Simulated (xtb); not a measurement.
xtb input (GFN2-xTB):

```bash
xtb mol.xyz --gfn 2 --sp --chrg 1 --uhf 0
```
mol.xyz:
```
3

Hf     0.65841361    -0.29782935     0.12967894
O      1.50496649    -0.03188713    -1.37510337
Br    -1.69844319     0.61996601     0.04754123
```

End of the output:

```
         :::::::::::::::::::::::::::::::::::::::::::::::::::::
         ::                     SUMMARY                     ::
         :::::::::::::::::::::::::::::::::::::::::::::::::::::
         :: total energy              -9.160210623670 Eh    ::
         :: gradient norm              0.053472751177 Eh/a0 ::
         :: HOMO-LUMO gap              2.572413837639 eV    ::
         ::.................................................::
         :: SCC energy                -9.185140770831 Eh    ::
         :: -> isotropic ES            0.075138108775 Eh    ::
         :: -> anisotropic ES          0.006066618822 Eh    ::
         :: -> anisotropic XC         -0.020626145046 Eh    ::
         :: -> dispersion             -0.001694463208 Eh    ::
         :: repulsion energy           0.024930147162 Eh    ::
         :: add. restraining           0.000000000000 Eh    ::
         :: total charge               1.000000000000 e     ::
         :::::::::::::::::::::::::::::::::::::::::::::::::::::

           -------------------------------------------------
          |                Property Printout                |
           -------------------------------------------------

    * Orbital Energies and Occupations

         #    Occupation            Energy/Eh            Energy/eV
      -------------------------------------------------------------
         1        2.0000           -1.0986528             -29.8959
         2        2.0000           -0.9401493             -25.5828
         3        2.0000           -0.7837435             -21.3267
         4        2.0000           -0.7065265             -19.2256
         5        2.0000           -0.6915078             -18.8169
         6        2.0000           -0.6708495             -18.2547
         7        2.0000           -0.6648949             -18.0927
         8        2.0000           -0.6637525             -18.0616 (HOMO)
         9                         -0.5692180             -15.4892 (LUMO)
        10                         -0.5110485             -13.9063
        11                         -0.5090426             -13.8518
        12                         -0.4976837             -13.5427
        13                         -0.4862979             -13.2328
        14                         -0.4375626             -11.9067
        15                         -0.3946775             -10.7397
        16                         -0.2019070              -5.4942
        17                         -0.1984093              -5.3990
        18                         -0.1977931              -5.3822
        19                         -0.1843256              -5.0158
       ...                                ...                  ...
        22                          0.4181076              11.3773
      -------------------------------------------------------------
                  HL-Gap            0.0945345 Eh            2.5724 eV
             Fermi-level           -0.6164853 Eh          -16.7754 eV

     #   Z          covCN         q      C6AA      α(0)
     1  72 Hf       1.452     1.107   556.891    64.689
     2   8 O        0.699    -0.324    20.281     6.034
     3  35 Br       0.753     0.217   178.540    21.542

 Mol. C6AA /au·bohr⁶  :       1648.811340
 Mol. C8AA /au·bohr⁸  :     206948.997918
 Mol. α(0) /au        :         92.265059

Wiberg/Mayer (AO) data.
largest (>0.10) Wiberg bond orders for each atom

 ---------------------------------------------------------------------------
     #   Z sym  total        # sym  WBO       # sym  WBO       # sym  WBO
 ---------------------------------------------------------------------------
     1  72 Hf   3.469 --     2 O    1.980     3 Br   1.490
     2   8 O    2.374 --     1 Hf   1.980     3 Br   0.395
     3  35 Br   1.885 --     1 Hf   1.490     2 O    0.395
 ---------------------------------------------------------------------------

Topologies differ in total number of bonds
Writing topology from bond orders to xtbtopo.mol

molecular dipole:
                 x           y           z       tot (Debye)
 q only:       -0.242      -0.349       1.133
   full:        1.041      -1.183       2.038       6.548
molecular quadrupole (traceless):
                xx          xy          yy          xz          yz          zz
 q only:        2.067      -2.305       1.042       4.004      -0.271      -3.109
  q+dip:       -1.892      -1.484       3.202       7.625      -1.568      -1.310
Note: The following floating-point exceptions are signalling: IEEE_DENORMAL
normal termination of xtb
   full:       -4.081       0.002       5.573       9.051      -0.776      -1.492

           -------------------------------------------------
          | TOTAL ENERGY               -9.160210623670 Eh   |
          | GRADIENT NORM               0.053472751177 Eh/α |
          | HOMO-LUMO GAP               2.572413837639 eV   |
           -------------------------------------------------

------------------------------------------------------------------------
------------------------------------------------------------------------
 total:
 SCF:
```

This state (charge 1, singlet) is run at the relaxed geometry of the species with charge 0 and multiplicity 2.
